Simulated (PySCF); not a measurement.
Gas-phase reaction: GaH2Cl + GaCl = 2 GaH + 2 Cl

Energies from PySCF, thermal terms from the rigid-rotor harmonic-oscillator model, ideal gas at 1 bar. † marks an energy on the PBE0/def2-TZVP geometry and frequencies; other levels use their own. Open shells (unrestricted): Cl (multiplicity 2, electronic degeneracy 6); the rest are closed-shell singlets. Spin-orbit splitting is ignored; it lowers the true energy and changes the entropy of Cl. Ga: all electrons, no relativistic terms. GaH2Cl, GaH: computed as isolated molecules; such fragments, hydroxides, amides, oligomers or adducts are transient or little studied in the gas. The harmonic model lacks anharmonicity and excited electronic states, which grow with temperature; levels with a mode under 35 cm⁻¹ are left out.

ΔH° and ΔS° at 298 K: HF/def2-TZVP† 651 kJ, 231 J/K; M06-2X/def2-TZVP† 825 kJ, 231 J/K; PBE0/def2-TZVP 817 kJ, 231 J/K; LDA/def2-TZVP† 934 kJ, 231 J/K.

Q: With the heat capacities included, give log10 K (1 bar) at 500, 600, 1000, 1800, 2000 K from HF/def2-TZVP†, M06-2X/def2-TZVP†, PBE0/def2-TZVP, LDA/def2-TZVP†.

A: 
```
T (K)  HF/def2-TZVP†  M06-2X/def2-TZVP†  PBE0/def2-TZVP  LDA/def2-TZVP†
-----  -------------  -----------------  --------------  --------------
500            -55.8              -74.0           -73.2           -85.4
600            -44.5              -59.6           -59.0           -69.1
1000           -21.7              -30.8           -30.4           -36.5
1800            -6.6              -11.6           -11.4           -14.8
2000            -4.7               -9.2            -9.0           -12.1
```
